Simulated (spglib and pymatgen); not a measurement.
## Nb4Te9I4O: one structure

An unreduced description of a crystal follows.

```cif
data_I8Nb8O2Te18
_chemical_formula_sum 'I8 Nb8 O2 Te18'
_space_group_name_H-M_alt 'P 1'
_space_group_IT_number 1
_cell_length_a 20.89001
_cell_length_b 28.97336
_cell_length_c 28.97336
_cell_angle_alpha 12.500
_cell_angle_beta 159.289
_cell_angle_gamma 159.289
loop_
_space_group_symop_operation_xyz
  'x, y, z'
loop_
_atom_site_label
_atom_site_type_symbol
_atom_site_fract_x
_atom_site_fract_y
_atom_site_fract_z
_atom_site_occupancy
I1 I 0.06733 0.65815 0.54141 1
I2 I 0.88393 0.72185 0.08831 1
I3 I 0.67913 0.99435 0.87761 1
I4 I 0.56733 0.77875 0.42081 1
I5 I 0.86253 0.44745 0.81391 1
I6 I 0.17913 0.11495 0.75701 1
I7 I 0.36253 0.05125 0.21011 1
I8 I 0.38393 0.32565 0.48451 1
Nb1 Nb 0.64813 0.38195 0.03241 1
Nb2 Nb 0.59833 0.39115 0.26601 1
Nb3 Nb 0.73143 0.60615 0.77401 1
Nb4 Nb 0.09833 0.50335 0.15381 1
Nb5 Nb 0.23143 0.01135 0.36881 1
Nb6 Nb 0.01503 0.76175 0.92961 1
Nb7 Nb 0.51503 0.16695 0.52441 1
Nb8 Nb 0.14813 0.26975 0.14461 1
O1 O 0.37323 0.14625 0.38951 1
O2 O 0.87323 0.62685 0.90891 1
Te1 Te 0.09823 0.76495 0.81881 1
Te2 Te 0.85963 0.19845 0.67251 1
Te3 Te 0.64823 0.71695 0.77081 1
Te4 Te 0.30533 0.55565 0.32951 1
Te5 Te 0.94113 0.21745 0.96891 1
Te6 Te 0.88683 0.86325 0.33731 1
Te7 Te 0.44113 0.20625 0.98011 1
Te8 Te 0.85903 0.43475 0.20981 1
Te9 Te 0.59823 0.05615 0.52761 1
Te10 Te 0.87323 0.08225 0.45351 1
Te11 Te 0.38683 0.57465 0.62591 1
Te12 Te 0.88743 0.32595 0.10101 1
Te13 Te 0.14823 0.00815 0.47961 1
Te14 Te 0.80533 0.56685 0.31831 1
Te15 Te 0.37323 0.69085 0.84491 1
Te16 Te 0.35963 0.90985 0.96111 1
Te17 Te 0.35903 0.44715 0.19741 1
Te18 Te 0.38743 0.33835 0.08861 1
```

Task: Reduce this cell to its standard setting and name the space group.

Result: Monoclinic, point group 2/m, Pearson symbol mS72; the primitive cell holds 36 atoms. Sites, in one of the equivalent choices of origin:

Space group C2/c (No. 15); a = 23.119 Å, b = 6.308 Å, c = 20.890 Å, α = γ = 90.00°, β = 122.50°

| atom | site | symmetry | x | y | z |
|---|---|---|---|---|---|
| Nb | 8f | 1 | 0.0607 | 0.0561 | 0.3537 |
| Nb | 8f | 1 | 0.0778 | 0.2974 | 0.2362 |
| Te | 8f | 1 | 0.0544 | 0.0062 | 0.6270 |
| Te | 8f | 1 | 0.0240 | 0.3544 | 0.4270 |
| Te | 8f | 1 | 0.1676 | 0.3557 | 0.4012 |
| Te | 4e | 2 | 0.0000 | 0.6957 | 0.2500 |
| Te | 8f | 1 | 0.3253 | 0.4944 | 0.1673 |
| I | 8f | 1 | 0.3628 | 0.3019 | 0.0137 |
| I | 8f | 1 | 0.3319 | 0.0603 | 0.2803 |
| O | 4e | 2 | 0.0000 | 0.2403 | 0.2500 |

Coordinates from mp-558408 of the Materials Project (computed, not measured). (spglib and pymatgen; tolerance 0.01 Å.)
